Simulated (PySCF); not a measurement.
Gas-phase reaction: 2 CF₃ + CH₂FCF₃ = 2 C₂HF₅

Computed with PySCF and rigid-rotor harmonic-oscillator thermochemistry at 1 bar. † marks an energy on the PBE0/def2-TZVP geometry and frequencies; other levels use their own. 6-31G* has spherical d functions here. Open shells (unrestricted): CF₃ (multiplicity 2); the rest are closed-shell singlets. B3LYP is the form with VWN-RPA correlation. The harmonic model lacks anharmonicity and excited electronic states, which grow with temperature; levels with a mode under 35 cm⁻¹ are left out. Internal rotation in CH₂FCF₃, C₂HF₅ is treated as a harmonic vibration of one conformer, which makes the entropy rough.

ΔH° and ΔS° at 298 K: B3LYP/6-31G* -364 kJ, -176 J/K; B3LYP/def2-TZVP† -340 kJ, -179 J/K; PBE/def2-TZVP† -345 kJ, -179 J/K; PBE0/def2-TZVP -351 kJ, -179 J/K; r2SCAN/def2-TZVP† -342 kJ, -179 J/K; ωB97X-V/def2-TZVP† -378 kJ, -179 J/K.

Question: With the heat capacities included, give log10 K (1 bar) at 500, 800, 1600, 2000, 2500 K from B3LYP/6-31G*, B3LYP/def2-TZVP†, PBE/def2-TZVP†, PBE0/def2-TZVP, r2SCAN/def2-TZVP†, ωB97X-V/def2-TZVP†.

Answer: 
```tsv
T (K)	B3LYP/6-31G*	B3LYP/def2-TZVP†	PBE/def2-TZVP†	PBE0/def2-TZVP	r2SCAN/def2-TZVP†	ωB97X-V/def2-TZVP†
500	28.8	26.2	26.8	27.4	26.4	30.2
800	14.7	13.0	13.4	13.8	13.1	15.5
1600	3.1	2.2	2.4	2.6	2.3	3.5
2000	0.8	0.1	0.2	0.4	0.2	1.1
2500	-0.9	-1.5	-1.4	-1.3	-1.5	-0.7
```
